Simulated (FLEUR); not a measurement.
Worked example: self-consistent single point of YN (Fm-3m, 2 atoms in the cell) in FLEUR.

Level of theory: LDA (Perdew-Zunger), all-electron FLAPW (FLEUR), scalar-relativistic valence in FLEUR.

```
CELL_PARAMETERS angstrom
      0.00000     2.49170     2.49170
      2.49170     0.00000     2.49170
      2.49170     2.49170     0.00000
ATOMIC_POSITIONS crystal
  Y  0.00000 0.00000 0.00000
  N  0.50000 0.50000 0.50000
```

Reference input (self-consistent single point, DFT, PBE, all-electron FLAPW (FLEUR), scalar-relativistic valence): Kmax = 4.5 1/bohr; GmaxXC = 22.5 1/bohr; xcFunctional = pbe; jspins = 1; l_soc = F; mode = gauss; fermiSmearingEnergy = 0.00999582 Htr; mesh (inpgen div1-3) = 6 6 6; inpgen gamma flag = true; Gmax = 22.5 1/bohr; numbands = 0; maxIterBroyd = 99. This run's input differs from it in these lines:

```diff
@@ -14,2 +14,3 @@
 &comp jspins=1 /
+&exco xctyp='pz' /
 &kpt div1=6 div2=6 div3=6 gamma=t /
@@ -26,3 +27,3 @@
       <coreElectrons ctail="T" frcor="F" kcrel="0" coretail_lmax="0"/>
-      <xcFunctional name="pbe" relativisticCorrections="F"/>
+      <xcFunctional name="pz" relativisticCorrections="F"/>
       <magnetism jspins="1"/>
```

The program printed (abridged):

```
 Iteration:     1   Distance:      22.99532443 me/bohr^3
 Iteration:     2   Distance:      18.70850232 me/bohr^3
 Iteration:     3   Distance:       6.16326110 me/bohr^3
 Iteration:     4   Distance:       7.03299087 me/bohr^3
 Iteration:     5   Distance:       0.66667084 me/bohr^3
   [... 7 lines left out ...]
 Iteration:    13   Distance:       0.00066356 me/bohr^3
 Iteration:    14   Distance:       0.00005887 me/bohr^3
 Iteration:    15   Distance:       0.00004668 me/bohr^3
 Iteration:    16   Distance:       0.00000079 me/bohr^3
 Run finished successfully
 Stop message:
   Structural relaxation: Done

[file out, last iteration]
             iter=     17
[...]
          total density-effective poten   -5.5610510309E+03
          total charge density-energy d   -1.1238796990E+02
 Updated energy parameters for spin:           1
[...]
 fermi energy and band-weighting factors:

[...]
FERMIE:
          first approx. to ef    (T=0)  :   0.340983 htr   (energy of the highest occ. eigenvalue)
          number of occ. states  (T=0)  :        128
          first approx. to seigv (T=0)  :  -3.414989 htr
          sum of weights of occ. states :   8.000000
          sum of semicore charge        :   0.000000 e
          fermi energy=   0.34478 har   work function=  -9.38193 ev
          number of valence electrons=  16.00000
     band-weighting factor for spin=    1
   [... lines left out ...]
          total moment                 =     0.00000
 Direct bandgap for spin            1 :    2.2690050816623342E-002  Htr
 ---->    free energy=                     -3436.4530176226 htr
   [... lines left out ...]
      extrapolation for T->0
 ---->    total electron energy=           -3436.4530176226 htr
 ***** TOTAL FORCES ON ATOMS *****
 TOTAL FORCE FOR ATOM TYPE=  1  X=  0.000   Y=  0.000   Z=  0.000
                       FX_TOT= 0.000000 FY_TOT= 0.000000 FZ_TOT= 0.000000
 TOTAL FORCE FOR ATOM TYPE=  2  X=  4.709   Y=  4.709   Z=  4.709
                       FX_TOT= 0.000000 FY_TOT= 0.000000 FZ_TOT= 0.000000
 Structural relaxation: Done
```

The run converged in 16 iterations. FLEUR gives forces in its relaxation mode, with a further iteration, so its stop message speaks of a relaxation. 

The starting cell comes from a database of computed structures (which also holds hypothetical and non-ambient phases and stackings), without a prior relaxation at this level. Its lattice was rescaled by a random factor within 2.5 % of one. Values depend on the basis (sphere radii, cutoffs, local orbitals), which need not be converged. The log's line on a gap gives a spacing of levels on this mesh, which the program prints for metals too.
